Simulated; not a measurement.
A thermal frame of composition Cu11Sn, cell Cu44Sn4, brought to this temperature after a much hotter stage [in the run: it was liquid; mean temperature 1346 K (target 1300 K); density 7.71 g/cm³, volume +5 % from the start cell's; mean pressure 0.8 GPa against a target of 0], from MD with PBE at 1300 K. These are r2SCAN (plane waves, PAW) values and carry that method's errors.

plane-wave cutoff: 500 eV
k-points: one point, (1/4, 1/4, 1/4)
Fermi-Dirac width: 0.112 eV
spin: not polarised; no spin-orbit coupling

A check of the k-sampling: on the last frame of the same run a denser mesh moved the PBE forces by 0.064 eV/Å rms, the static pressure by -0.09 GPa and the free energy by -2 meV/atom.

```xyz
48
Lattice="8.8982 0.0000 0.0000 0.0000 8.8982 0.0000 0.0000 0.0000 8.8982" Properties=species:S:1:pos:R:3 pbc="T T T"
Cu     1.7766     3.9333    -2.3770
Cu    -4.0893     8.9256     2.3087
Cu    -2.4456     2.7397     5.8638
Cu     3.6582     4.4296     0.9506
Cu     4.3368     1.4313     0.0428
Cu     5.5029     8.0558     4.6021
Cu     0.8353    -0.2473     5.3482
Cu     6.6033     2.4379     8.2441
Cu     9.1284     7.9563     3.0154
Cu    -0.5074     1.9884     3.8365
Cu     5.6246     5.0604     6.6647
Cu     0.0937     8.6361    -1.2558
Cu    -0.4428     1.7532     0.8310
Cu     1.0175    -2.2895    -1.6782
Cu     8.5733     7.1180     9.6109
Cu     1.8357     5.3125     3.2036
Cu    -2.1314     4.3373     3.6054
Cu     4.1397     2.8292     7.0529
Cu    12.0104    -0.8910     6.4748
Cu     7.1451     0.6899     2.5868
Cu    10.7692    -6.5508     0.1172
Cu    -2.2333     7.2667     2.4945
Cu    -1.5434     9.1767     5.4230
Cu     3.6867    -2.7296     5.3240
Cu     2.0472     1.3199     6.6760
Cu     3.4059     5.0417     7.5436
Cu     2.6030     0.0124    -0.2987
Cu     8.5286     5.3661    11.1949
Cu     5.9194     2.5541    10.7846
Cu     3.5746     2.0403     2.3463
Cu     4.3613     7.3909     9.5132
Cu     8.8257     4.4130     4.8783
Cu     0.9194    -3.5624     9.0902
Cu     2.9414     7.8721     3.7454
Cu    -0.2356     2.2155    -2.1172
Cu     1.2778     0.8891    -6.6434
Cu     1.8736     2.4315     4.5311
Cu     4.9731     9.5782     6.4041
Cu     9.7061     3.4006     2.2797
Cu     5.2490    10.4590    12.9522
Cu     4.6934     6.1020     2.8049
Cu    -0.9316     4.6872     7.6767
Cu    -1.7744     6.8095     7.3952
Cu     2.2235     7.0812     1.6579
Sn    -1.5829     6.3834    -4.0781
Sn    -2.3316     8.8880     9.0086
Sn     4.1407     4.0558     4.2428
Sn     5.9749     4.9167     9.5291
```

Question: Give the forces on all atoms (eV/Å), the static pressure (no kinetic part).

Answer: 
```csv
atom,Fx Fy Fz
Cu1,-0.989 -0.585 -0.065
Cu2,-0.419 -0.412 -0.156
Cu3,0.167 0.219 -0.490
Cu4,-1.645 -0.457 0.564
Cu5,0.444 0.368 0.403
Cu6,-1.761 -0.181 -0.445
Cu7,0.398 -0.097 -0.409
Cu8,-0.268 0.626 -0.043
Cu9,-0.422 -1.009 0.524
Cu10,0.740 0.932 1.086
Cu11,0.066 -0.420 -0.299
Cu12,-0.450 1.227 0.230
Cu13,0.075 0.345 -0.220
Cu14,0.528 -0.401 -0.929
Cu15,-0.557 1.077 -0.365
Cu16,0.728 0.165 0.518
Cu17,-0.676 -1.239 -0.647
Cu18,-0.227 0.425 -0.287
Cu19,-0.329 0.366 -0.104
Cu20,-0.022 -1.100 0.011
Cu21,0.382 0.567 0.074
Cu22,0.765 -0.308 -0.810
Cu23,0.425 0.520 0.211
Cu24,0.093 0.118 -0.067
Cu25,0.334 0.359 0.378
Cu26,0.037 1.373 0.772
Cu27,-0.933 -0.880 0.753
Cu28,-0.688 0.745 0.336
Cu29,-0.045 0.472 -0.328
Cu30,-1.235 0.535 -0.061
Cu31,0.113 -0.609 -0.618
Cu32,0.814 -1.148 0.074
Cu33,1.524 -1.865 0.743
Cu34,-0.217 0.474 0.389
Cu35,0.258 0.092 -0.327
Cu36,0.805 0.652 -0.129
Cu37,-0.350 0.231 -0.624
Cu38,0.206 0.075 0.521
Cu39,0.712 -1.080 -0.270
Cu40,0.372 0.427 0.719
Cu41,-1.043 0.179 0.026
Cu42,0.226 -1.026 -0.500
Cu43,0.024 1.134 0.241
Cu44,-0.388 0.213 -0.608
Sn45,0.493 0.748 0.909
Sn46,0.185 -0.693 -0.370
Sn47,0.050 -1.747 -0.059
Sn48,1.698 0.592 -0.252
```
* **static pressure (no kinetic part)**: -5.60 GPa
